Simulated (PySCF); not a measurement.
Gas-phase reaction: SiO + F₂ → SiOF₂

Method: PySCF energies (xtb for GFN2) plus ideal-gas RRHO corrections (1 bar). † marks an energy on the PBE0/def2-TZVP geometry and frequencies; other levels use their own. 6-31G* has spherical d functions here. All species are closed-shell singlets. B3LYP is the form with VWN-RPA correlation. SiOF₂: computed as isolated molecules; such fragments, hydroxides, amides, oligomers or adducts are transient or little studied in the gas. The harmonic model lacks anharmonicity and excited electronic states, which grow with temperature; levels with a mode under 35 cm⁻¹ are left out.

ΔH° and ΔS° at 298 K: B3LYP/6-31G* -738 kJ, -136 J/K; B3LYP/def2-TZVP† -781 kJ, -136 J/K; BLYP/def2-TZVP† -740 kJ, -136 J/K; GFN2-xTB -751 kJ, -134 J/K.

Question: With the heat capacities included, give log10 K (1 bar) at 500, 800, 1000, 1600, 2500 K from B3LYP/6-31G*, B3LYP/def2-TZVP†, BLYP/def2-TZVP†, GFN2-xTB.

Answer: 
| T (K) | B3LYP/6-31G* | B3LYP/def2-TZVP† | BLYP/def2-TZVP† | GFN2-xTB |
|---|---|---|---|---|
| 500 | 70.0 | 74.5 | 70.2 | 71.4 |
| 800 | 41.1 | 43.9 | 41.2 | 42.0 |
| 1000 | 31.5 | 33.7 | 31.6 | 32.2 |
| 1600 | 17.1 | 18.5 | 17.2 | 17.6 |
| 2500 | 8.6 | 9.5 | 8.6 | 8.9 |
